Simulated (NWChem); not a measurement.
# C₃H₃ClF₂; SMILES FC1(F)C[C@H]1Cl

Computed with NWChem. Each level has its own optimisation; frequencies are unscaled. Brackets give each atom's bonded neighbours.

```tsv
level	r C–C [C(CCFF)–C(CCHH)] (Å)	r C–C [C(CCClH)–C(CCFF)] (Å)	r C–C [C(CCClH)–C(CCHH)] (Å)	r C–H [C(CCHH)–H(C)] (Å)	highest harmonic frequency (cm⁻¹)	lowest (cm⁻¹)	zero-point energy (kcal/mol)	dipole (D)
Hartree-Fock/3-21G	___	___	1.525	___	___	___	___	___
Hartree-Fock/STO-3G	1.515	1.520	1.519	1.082	3810	164	41.6	2.24
PBE-D3(BJ)/def2-SVP	1.492	1.497	1.538	1.101	3179	159	34.3	1.87
```

Fill in the missing entries.


- Hartree-Fock/3-21G, r C–C [C(CCFF)–C(CCHH)] (Å): 1.475
- Hartree-Fock/3-21G, r C–C [C(CCClH)–C(CCFF)] (Å): 1.471
- Hartree-Fock/3-21G, r C–H [C(CCHH)–H(C)] (Å): 1.070
- Hartree-Fock/3-21G, highest harmonic frequency (cm⁻¹): 3450
- Hartree-Fock/3-21G, lowest (cm⁻¹): 181
- Hartree-Fock/3-21G, zero-point energy (kcal/mol): 38.2
- Hartree-Fock/3-21G, dipole (D): 2.84
